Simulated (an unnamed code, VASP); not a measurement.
**Te3Pb in two plane-wave programs**

One calculation is typed for both programs; each brings its own data sets and cutoff. How far apart do they land? The cell is invented: As first built, before any earlier steps moved the atoms: it takes the SnTe3 structure with some of its atoms replaced by other elements, volume scaled by an estimate. It may not be a known or stable phase. The cell comes out of the VASP series on this material, whose earlier steps may have relaxed, scaled or displaced it; both programs get it as it stands.

Method: plane waves, with VASP 6.6.1 beside it; band structure at r2SCAN, in the unnamed code.

**1. Set-up**

The structure is triclinic, space group P-1 (No. 2). The conventional cell has a = 4.270 Å, b = 4.830 Å, c = 8.297 Å, α = 73.43°, β = 76.97°, γ = 66.38°. Nearest to Pb lie 6 Te at 3.27 to 3.28 Å. Nearest to Te lie 2 Te at 3.03 to 3.06 Å and 3 Pb at 3.27 to 3.28 Å. Nearest to Te lie 4 Te at 3.03 to 3.06 Å. As first built, before any earlier steps moved the atoms: sites of the SnTe3 structure (space group 225) filled with other elements, volume scaled by an estimate. Farther neighbours and most contacts between anions are not listed.

Coordinates:

```xyz
4
Lattice="4.2698 0.0000 0.0000 1.9355 4.4255 0.0000 1.8700 1.7655 7.8884" Properties=species:S:1:pos:R:3 pbc="T T T"
Pb    2.1349    0.0000    0.0000
Te    6.1509    3.4647    6.0795
Te    1.9244    2.7263    1.8089
Te    4.0376    3.0955    3.9442
```

**2. VASP: band structure, r2SCAN**

Levels along a path test the potential and the projectors away from the mesh points.

Lines of VASP's logs that name or quote its potential files are left out.

Input file INCAR:

```
SYSTEM = Te3Pb
PREC = Accurate
ENCUT = 400
EDIFF = 1E-06
NELM = 100
ISMEAR = 0
SIGMA = 0.05
LREAL = .FALSE.
ALGO = Normal
METAGGA = R2SCAN
LASPH = .TRUE.
NBANDS = 30
LORBIT = 11
LWAVE = .FALSE.
LCHARG = .FALSE.
KPAR = 2
```

Input file POSCAR:

```
Te3Pb
1.0
    4.2698396200      0.0000000000      0.0000000000
    1.9354507900      4.4254604600      0.0000000000
    1.8699574000      1.7655367900      7.8884200900
Pb Te
1 3
Direct
    0.5000000000      0.0000000000      0.0000000000
    0.8875141390      0.4754265120      0.7706869780
    0.1124858610      0.5245734880      0.2293130220
    0.5000000000      0.5000000000      0.5000000000
```

Input file KPOINTS:

```
Automatic mesh
0
Gamma
5 5 3
0 0 0
```

Input file KPOINTS_OPT:

```
Line mode
16
Line-mode
Reciprocal
  0.00000000   0.00000000   0.50000000 X
  0.00000000   0.00000000   0.00000000 GAMMA

  0.00000000   0.00000000   0.00000000 GAMMA
  0.50000000   0.00000000   0.00000000 Y

  0.50000000   0.00000000   0.50000000 L
  0.00000000   0.00000000   0.00000000 GAMMA

  0.00000000   0.00000000   0.00000000 GAMMA
  0.00000000   0.50000000   0.00000000 Z

  0.00000000   0.50000000   0.50000000 N
  0.00000000   0.00000000   0.00000000 GAMMA

  0.00000000   0.00000000   0.00000000 GAMMA
  0.50000000   0.50000000   0.00000000 M

  0.50000000   0.50000000   0.50000000 R
  0.00000000   0.00000000   0.00000000 GAMMA
```

Potentials, in the order of the species: Pb_d and Te (PBE family, release 64).

Command:

```bash
$ mpirun -np 2 vasp_std
```

Numbers of over 12 decimals in the logs are rounded to 6 here.

Log:

```text
[banner, memory and clock lines left out]
running    2 mpi-ranks, on    1 nodes
 distrk:  each k-point on    1 cores,    2 groups
 distr:  one band on    1 cores,    1 groups

 POSCAR found type information on POSCAR PbTe
 POSCAR found :  2 types and       4 ions
|                                                                             |
|               ----> ADVICE to this user running VASP <----                  |
|                                                                             |
|     You enforced a specific xc type in the INCAR file but a different       |
|     [... a line on the potential file left out ...]
|     I HOPE YOU KNOW WHAT YOU ARE DOING!                                     |
|                                                                             |

 LDA part: xc-table for (None), standard interpolation
 POSCAR, INCAR and KPOINTS ok, starting setup
 FFT: planning ... GRIDC
 FFT: planning ... GRID_SOFT
 FFT: planning ... GRID
 WAVECAR not read
 entering main loop
       N       E                     dE             d eps       ncg     rms          rms(c)
DAV:   1     0.101933173486E+03    0.10193E+03   -0.11144E+04  2288   0.793E+02
DAV:   2    -0.119629131573E+03   -0.22156E+03   -0.20654E+03  2496   0.221E+02
DAV:   3    -0.138881393388E+03   -0.19252E+02   -0.18796E+02  2932   0.732E+01
DAV:   4    -0.139500424309E+03   -0.61903E+00   -0.61806E+00  2828   0.157E+01
DAV:   5    -0.139525061201E+03   -0.24637E-01   -0.24636E-01  3280   0.287E+00    0.793E+00
DAV:   6    -0.133086994062E+03    0.64381E+01   -0.17175E+00  2746   0.129E+01    0.607E+00
DAV:   7    -0.133074959152E+03    0.12035E-01   -0.18372E-01  2648   0.307E+00    0.116E+00
DAV:   8    -0.133079067673E+03   -0.41085E-02   -0.20798E-02  2868   0.725E-01    0.524E-01
DAV:   9    -0.133078184538E+03    0.88313E-03   -0.25002E-03  2634   0.326E-01    0.224E-01
DAV:  10    -0.133078410516E+03   -0.22598E-03   -0.67819E-04  2832   0.158E-01    0.637E-02
DAV:  11    -0.133078471877E+03   -0.61362E-04   -0.58700E-05  2828   0.409E-02    0.331E-02
DAV:  12    -0.133078481601E+03   -0.97236E-05   -0.14640E-05  2692   0.260E-02    0.102E-02
DAV:  13    -0.133078482141E+03   -0.54018E-06   -0.10703E-06  1988   0.747E-03
   1 F= -.13307848E+03 E0= -.13307771E+03  d E =-.154784E-02
 Start KPOINTS_OPT (optional k-point list driver)
k-point batch [1-38\112]
       N       E                     dE             ncg
DAV:   1     0.410925448065E+04   -0.81675E+04     2280
DAV:   2    -0.459813323276E+04   -0.87074E+04     2492
DAV:   3    -0.539568502867E+04   -0.79755E+03     2942
DAV:   4    -0.542260632278E+04   -0.26921E+02     2762
DAV:   5    -0.542371351915E+04   -0.11072E+01     3122
DAV:   6    -0.542374517535E+04   -0.31656E-01     2940
DAV:   7    -0.542374558707E+04   -0.41172E-03     3246
DAV:   8    -0.542374559226E+04   -0.51963E-05     2142
DAV:   9    -0.542374559264E+04   -0.37555E-06     1692
[...]
k-point batch [77-112\112]
       N       E                     dE             ncg
DAV:   1     0.391926170100E+04   -0.92743E+04     2168
DAV:   2    -0.416818166736E+04   -0.80874E+04     2368
DAV:   3    -0.489953873843E+04   -0.73136E+03     2760
DAV:   4    -0.492345434866E+04   -0.23916E+02     2596
DAV:   5    -0.492454247904E+04   -0.10881E+01     3102
DAV:   6    -0.492456018707E+04   -0.17708E-01     2698
DAV:   7    -0.492456050724E+04   -0.32017E-03     3174
DAV:   8    -0.492456051069E+04   -0.34457E-05     1876
DAV:   9    -0.492456051101E+04   -0.32327E-06     1596
```

From OUTCAR (step 2):

```text
ion  position               nearest neighbor table
   1  0.500  0.000  0.000-   3 3.27   2 3.27   2 3.28   3 3.28   2 3.28   3 3.28
   2  0.888  0.475  0.771-   4 3.03   4 3.06   1 3.27   1 3.28   1 3.28
   3  0.112  0.525  0.229-   4 3.03   4 3.06   1 3.27   1 3.28   1 3.28
   4  0.500  0.500  0.500-   2 3.03   3 3.03   3 3.06   2 3.06

  LATTYP: Found a triclinic cell.
 ALAT       =     4.8301832308
 B/A-ratio  =     0.8839912310
 C/A-ratio  =     1.7235499056
 COS(alpha) =     0.0078670154
 COS(beta)  =     0.2958885971
 COS(gamma) =     0.4006992484

 Subroutine GETGRP returns: Found  2 space group operations
 (whereof  2 operations were pure point group operations)

The static configuration has the point symmetry S_2 .

 Found     38 irreducible k-points:

   k-points           NKPTS =     38   k-points in BZ     NKDIM =     38   number of bands    NBANDS=     30

   dimension x,y,z NGX =    28 NGY =   32 NGZ =   54
   dimension x,y,z NGXF=    56 NGYF=   64 NGZF=  108

   ENCUT  =  400.0 eV  29.40 Ry    5.42 a.u.   6.96  7.88 13.53*2*pi/ulx,y,z

   NELECT =      32.0000    total number of electrons

 k-points in reciprocal lattice and weights: Automatic mesh
   0.00000000  0.00000000  0.00000000       0.013
   0.20000000  0.00000000 -0.00000000       0.027
   0.40000000  0.00000000 -0.00000000       0.027
   0.00000000  0.20000000  0.00000000       0.027
   0.20000000  0.20000000  0.00000000       0.027
   0.40000000  0.20000000 -0.00000000       0.027
  -0.40000000  0.20000000  0.00000000       0.027
  -0.20000000  0.20000000  0.00000000       0.027
   0.00000000  0.40000000 -0.00000000       0.027
[...]
-0.40000000 -0.20000000  0.33333333       0.027
  -0.20000000 -0.20000000  0.33333333       0.027

 average (electrostatic) potential at core
       1 -99.0053       2 -94.6396       3 -94.6396       4 -95.0498

 E-fermi :   4.7344

 k-point     1 :       0.0000    0.0000    0.0000
  band No.  band energies     occupation
    ...
     12       2.0211      2.00000
     13       3.2117      2.00000
     14       3.3716      2.00000
     15       3.9465      2.00000
     16       3.9630      2.00000
     17       5.3973      0.00000
     18       5.6684      0.00000
     19       6.9737      0.00000
     20       7.7470      0.00000
     21       8.0263      0.00000
    ...

 k-point     2 :       0.2000    0.0000   -0.0000
  band No.  band energies     occupation
    ...
     12       2.1483      2.00000
     13       2.7001      2.00000
     14       2.9473      2.00000
     15       3.2857      2.00000
     16       4.1814      2.00000
     17       6.1233      0.00000
     18       6.4396      0.00000
     19       7.0124      0.00000
     20       7.2090      0.00000
     21       7.7627      0.00000
    ...

 k-point     3 :       0.4000    0.0000   -0.0000
  band No.  band energies     occupation
    ...
     12       1.9539      2.00000
     13       2.7542      2.00000
     14       3.2479      2.00000
     15       3.5003      2.00000
     16       3.6394      2.00000
     17       5.0304      0.00000
     18       5.7828      0.00000
     19       7.5913      0.00000
     20       8.1579      0.00000
     21       9.1938      0.00000
    ...

  Total       -0.6843875     -0.5152123     -0.6730785      0.0514758     -0.0117824      0.1569048
  in kB       -7.3561847     -5.5377936     -7.2346283      0.5532909     -0.1266443      1.6865013
  external PRESSURE =      -6.7095355 kB  Pullay stress =       0.0000000 kB

  energy-cutoff  :      400.00
  volume of cell :      149.06
      direct lattice vectors                 reciprocal lattice vectors
     4.269839620  0.000000000  0.000000000     0.234200834 -0.102426447 -0.032593082
     1.935450790  4.425460460  0.000000000     0.000000000  0.225965187 -0.050574113
     1.869957400  1.765536790  7.888420090     0.000000000  0.000000000  0.126768097

 POSITION                                       TOTAL-FORCE (eV/Angst)
 -----------------------------------------------------------------------------------
      2.13492      0.00000      0.00000         0.000000      0.000000      0.000000
      6.15086      3.46466      6.07950         0.016511     -0.027199     -0.022086
      1.92439      2.72634      1.80892        -0.016511      0.027199      0.022086
      4.03762      3.09550      3.94421         0.000000     -0.000000      0.000000
 -----------------------------------------------------------------------------------
    total drift:                               -0.000000     -0.000000     -0.000000

  FREE ENERGIE OF THE ION-ELECTRON SYSTEM (eV)
  ---------------------------------------------------
  free  energy   TOTEN  =      -133.0784821413 eV

  energy  without entropy=     -133.0769343036  energy(sigma->0) =     -133.07770822

 total charge
# of ion       s       p       d       tot
------------------------------------------
    1        1.445   0.570   9.820  11.835
    2        1.394   1.952   0.025   3.371
    3        1.394   1.952   0.025   3.371
    4        1.455   1.763   0.047   3.266
--------------------------------------------------
tot          5.689   6.237   9.918  21.843

[... 3 further parts left out ...]
```

The k-mesh is coarse for a metal. Spin-orbit coupling is off here; with elements this heavy it splits and shifts levels by tenths of an eV or more. The PAW data sets were made with PBE, which is usual practice but a small mismatch for other functionals.

**3. The unnamed code: band structure, r2SCAN**

The unnamed code runs on its default PAW (the set named soft_2) files.

The same cell, functional, mesh and smearing now go to the unnamed code, which takes its cutoff from its data sets.

Input file input.yaml:

```yaml
crystal:
  lattice:
    - [4.26983962, 0.0, 0.0]
    - [1.93545079, 4.42546046, 0.0]
    - [1.8699574, 1.76553679, 7.88842009]
  atoms:
    - { symbol: Pb, position: [0.5, 0.0, 0.0] }
    - { symbol: Te, position: [0.887514139, 0.475426512, 0.770686978] }
    - { symbol: Te, position: [0.112485861, 0.524573488, 0.229313022] }
    - { symbol: Te, position: [0.5, 0.5, 0.5] }
hamiltonian:
  xc: r2scan
  pseudopotentials: { kind: paw }
kpoints:
  mp_grid: { grid: [5, 5, 3] }
  band_path:
    path:
      - [0.0, 0.0, 0.5]
      - [0.0, 0.0, 0.4]
      - [0.0, 0.0, 0.26667]
      - [0.0, 0.0, 0.13333]
      - [0.0, 0.0, 0.0]
      - [0.1, 0.0, 0.0]
      - [0.2, 0.0, 0.0]
      - [0.33333, 0.0, 0.0]
      - [0.46667, 0.0, 0.0]
      - [0.43333, 0.0, 0.43333]
      - [0.3, 0.0, 0.3]
      - [0.16667, 0.0, 0.16667]
      - [0.06667, 0.0, 0.06667]
      - [0.0, 0.03333, 0.0]
      - [0.0, 0.16667, 0.0]
      - [0.0, 0.3, 0.0]
      - [0.0, 0.43333, 0.0]
      - [0.0, 0.46667, 0.46667]
      - [0.0, 0.36667, 0.36667]
      - [0.0, 0.23333, 0.23333]
      - [0.0, 0.1, 0.1]
      - [0.0, 0.0, 0.0]
      - [0.13333, 0.13333, 0.0]
      - [0.26667, 0.26667, 0.0]
      - [0.36667, 0.36667, 0.0]
      - [0.5, 0.5, 0.0]
      - [0.4, 0.4, 0.4]
      - [0.26667, 0.26667, 0.26667]
      - [0.13333, 0.13333, 0.13333]
      - [0.0, 0.0, 0.0]
    npoints: 1
scf:
  occupations: { method: gaussian, width: 0.05 }
  n_extra_bands: 8
output:
  forces: true
  stress: true
  eigenvalues: true
```

Command:

```bash
$ dft run input.yaml --threads 2 --pin off --max-ram 4608MiB --backend cpu --events-out ev --progress --plain --runs-dir out
```

Log:

```text
scf.n_extra_bands = 8 over 31 filled bands (N_el = 62.0): the run solves 39 bands
Engine: dft, aarch64-unknown-linux-gnu
Pseudopotentials: kind: paw
Pseudopotential: Pb, paw, valence charge 14, recommended cutoff 500 eV (meta_gga), Pb.paw
Pseudopotential: Te, paw, valence charge 16, recommended cutoff 500 eV (meta_gga), Te.paw
Functional definition: r2SCAN
  parameter k0 = 0.174
  parameter k1 = 0.065
  parameter a1 = 4.9479
  exchange = r2scan_x(k0 = k0, k1 = k1, a1 = a1)
  correlation = r2scan_c
Crystal: 4 atoms, lattice volume = 149.060 Å³
Basis set: ecut = 500 eV, 3779 PW (Γ), exchange–correlation on 128×144×256 points (64 copies of the dense FFT grid, shifted against one another)
Bands: 39, of which v1, the nominal top of the filled ones, is band 31 counted from 1 (30 counted from 0)
Symmetry: 2 space group operations
Space group: P-1 (ITA 2), of the structure as read, at distance tolerance 5.3e-5 Å
k-points: 38 of 75
Non-local potential: Pb, projectors of the file, l = 0: 2, l = 1: 2, l = 2: 2, l = 3: 2
Non-local potential: Te, projectors of the file, l = 0: 2, l = 1: 2, l = 2: 2, l = 3: 2
PAW form: soft (Blöchl's): semilocal exchange-correlation on the pseudo side does not see the compensation charge
PAW frozen core: Pb, regenerated for the run's functional (the file was generated under x = pbe(κ = 0.804, μ = 0.219515), c = pbe(β = 0.066725))
PAW frozen core: Te, regenerated for the run's functional (the file was generated under x = pbe(κ = 0.804, μ = 0.219515), c = pbe(β = 0.066725))
PAW one-centre angular grid: Pb, 590 points (default); XC on 160 Gauss nodes
PAW one-centre angular grid: Te, 590 points (default); XC on 160 Gauss nodes
Initial density: superposition of atomic densities (neutral atoms: chi_scale 0, normalization atom), corrected by the library's trained network
Initial wavefunctions: pseudopotential atomic-orbital guess
Functional: x = r2scan, c = r2scan; τ floored in thin density (d = 2e-4 eV/Å³)
SCF iter   1: F=—  HF=-32905.858586 eV  |F-HF|=—  |Δ(HF+E_count)|=         —  Δρ=3.94e-3  dr2=1.92e-2  dr2_τ=2.16e-3  ethr=1.77e-3  ⟨swp⟩=8.9  Hψ=7093  notcnv=0  defer=13
preconditioner: auto → LDOS  [metal: Δε(μ)=0.008 eV  Ē_g=9.319 eV  σ=0.050 eV  W_gap=0.10  n_scr=28 (ndim 8)  ℏωp=14.3 eV  f_vac=0.075  D(μ)=1.24/eV (n_scr^D=2)  β→1.0]
SCF iter   2: F=—  HF=-32905.869647 eV  |F-HF|=—  |Δ(HF+E_count)|=   1.11e-2  Δρ=2.22e-3  dr2=8.57e-3  dr2_τ=1.41e-4  ethr=3.09e-5  ⟨swp⟩=2.6  Hψ=2619  notcnv=0  defer=104
SCF iter   3: F=—  HF=-32905.866773 eV  |F-HF|=—  |Δ(HF+E_count)|=   2.87e-3  Δρ=4.03e-4  dr2=2.72e-4  dr2_τ=1.17e-5  ethr=1.38e-5  ⟨swp⟩=2.0  Hψ=2178  notcnv=0  defer=104
SCF iter   4: F=—  HF=-32905.866833 eV  |F-HF|=—  |Δ(HF+E_count)|=   6.02e-5  Δρ=1.66e-4  dr2=7.97e-5  dr2_τ=1.67e-6  ethr=4.39e-7  ⟨swp⟩=2.0  Hψ=2367  notcnv=0  defer=104
SCF iter   5: F=—  HF=-32905.866868 eV  |F-HF|=—  |Δ(HF+E_count)|=   3.52e-5  Δρ=3.16e-5  dr2=1.50e-6  dr2_τ=1.15e-7  ethr=1.29e-7  ⟨swp⟩=2.0  Hψ=2367  notcnv=0  defer=104
SCF iter   6: F=-32905.866869 eV  HF=-32905.866869 eV  |F-HF|=6.08e-8  |Δ(HF+E_count)|=   1.00e-6  Δρ=8.11e-6  dr2=9.66e-8  dr2_τ=3.51e-9  ethr=1.61e-10  ⟨swp⟩=10.0  Hψ=9057  notcnv=0
SCF 1 converged in 6 iterations: F = -32905.866869 eV  dr2 = 9.66e-8
  greatest PAW one-centre occupation: 0.997 electrons in one spin orbital (limit 2), on the Te atom at site 3 (counted from 0), in its partial waves of l = 2
NSCF: frozen V_eff on 30 k-points
SCF converged after 6 iterations
Free energy (F): -32905.866869 eV
Harris-Foulkes:  -32905.866869 eV  (|F-HF|=6.08e-8)
Internal energy: -32905.865319 eV  (E = F + TS)
E sigma→0 (E₀):  -32905.866094 eV
Entropy (-TS):   -0.001550 eV (-0.388 meV/atom)
Fermi energy:    7.407145 eV
--- Per-component energies (eV) ---
  E_band       = -973.921205
  E_kinetic    = 824.941667
  E_local      = -5465.106093  (includes V_loc(G=0)·N_el)
  E_nonlocal   = -580.703149
  E_hartree    = 3104.124084
  E_xc         = -552.197193
  E_vxc        = -477.993813  (∫ρ·V_xc dr)
  E_paw        = -24491.154711  (= ΣΔE_a)
  E_vpaw       = -1514.455467  (= ΣTr[D̂ρ^β])
  E_aug_tail   = -0.000095  (compensation charges beyond the density's cutoff)
  E_vtau       = 31.139251  (kinetic-family band-sum trace: ∫τ·v_τ [+ j·A + Jᵃ·Aᵃ] dr)
  E_ewald      = -5747.589898
  E_core_change = 1.820069  (= ΣΔE_core)
  E_smearing   = -0.001550  (= −TS)
  E_closure    = -0.000000  (closes the sum)
  Σ components = -32905.866869   (vs F -32905.866869, Δ=0.00e0)
--- Forces (eV/Å), atoms counted from 1 ---
  atom   1  Pb     0.00000000     0.00000000     0.00000000
  atom   2  Te     0.01646199    -0.02867142    -0.02027638
  atom   3  Te    -0.01646199     0.02867142     0.02027638
  atom   4  Te     0.00000000     0.00000000     0.00000000
  max |Σ_I F_I| component: 0.00e0 eV/Å
--- Stress (GPa, compression-positive) ---
       -0.702170       0.055583       0.170778
        0.055583      -0.522531      -0.007703
        0.170778      -0.007703      -0.695311
  P = ⅓ Tr σ = -0.6400 GPa (-6.400 kbar)
--- Band table (eV; the first three rows and the last of 38) ---
  k-point 0: bands = [... 27 lower, 5.8829, 6.0428, 6.6165, 6.6377, 8.0736, 8.3412, 9.6462, 10.4190, ... 4 higher]
  k-point 1: bands = [... 27 lower, 5.5289, 6.0244, 6.3417, 7.1463, 8.3860, 8.5220, 9.1565, 10.0501, ... 4 higher]
  k-point 2: bands = [... 27 lower, 4.8382, 5.7287, 6.0271, 7.4088, 8.4839, 8.7199, 10.1227, 10.5487, ... 4 higher]
  k-point 37: bands = [... 27 lower, 4.3269, 5.0447, 6.4529, 6.6013, 8.3758, 9.5261, 10.5429, 10.7638, ... 4 higher]
```

It took 21 s on 2 threads of Arm Neoverse V1, shared host; peak memory 0.82 GiB.

The column dr2 measures how far the density is from self-consistency, as an energy; F and HF (Harris–Foulkes) agree once it is small.

**4. Differences**

Known differences besides the PAW data sets themselves: VASP keeps PBE cores, the unnamed code makes them for the functional; the data sets hold 62 valence electrons in the unnamed code (default PAW (the set named soft_2) files) and 32 in VASP; the cutoff is 500 eV in the unnamed code and 400 eV in VASP. Total energies have different zeros and are not compared.

Compared:

```csv
quantity,unnamed code,VASP,difference
pressure (GPa),-0.64,-0.67,+0.03
```

Levels from 3 eV below to 2 eV above the Fermi level differ by 2 meV r.m.s. and 4 meV at most; each VASP level is matched to the nearest of the unnamed code, which flatters the figure a little. The unnamed code's pressure holds a Pulay correction of 0.01 GPa; VASP's holds none.

**5. Outcome**

* r.m.s. difference of levels near the Fermi level (band structure, r2SCAN): 1.8 meV

The r.m.s. difference of levels near the Fermi level is 1.8 meV (band structure, r2SCAN), within the 80 meV picked in this series as the mark of a large difference. Differences of this kind measure data sets and numerical settings, not the functional's error against experiment.

[Lines on the potential files, build, host, timing and source positions are cut from VASP's logs without a mark.]

[Logs are printed without paths, hosts, clocks, repeated set-up lines and the standing remarks that a program may print on its own settings, such as how far it seeks lower states.]

[Hosts, paths, dates, database ids (printed as entryN), source tags and the programs' standing remarks are cut or masked in the printed files.]
